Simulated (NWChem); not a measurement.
Molecule: C₄H₇N; SMILES NCCC#C

```xyz
12

C      0.5778    -2.2164    -0.0710
C     -0.1353    -1.2490     0.0847
C     -0.9667    -0.0622     0.2541
C     -0.3686     1.1858    -0.3971
N      0.8713     1.5512     0.2505
H      1.1986    -3.0832    -0.2026
H     -1.1014     0.1319     1.3316
H     -1.9663    -0.2592    -0.1685
H     -0.2886     1.0001    -1.4898
H     -1.0906     2.0100    -0.2720
H      1.2790     2.3710    -0.1930
H      1.5495     0.7971     0.1451
```
Atoms are numbered in this order, from 1.

All runs: NWChem. All runs use the structure optimised with PBE0/def2-SVP. Level: PBE0/def2-SVP with SMD (1 M gas to 1 M solution), gas-phase geometry.

For solvent water:

cavity-dispersion-structure term (kcal/mol): 2.9
dipole in solution (D): 1.61

Question: How do the values read with solvent toluene instead?

Answer: 
| Property | Result |
|---|---|
| cavity-dispersion-structure term (kcal/mol) | -0.2 |
| dipole in solution (D) | 1.43 |
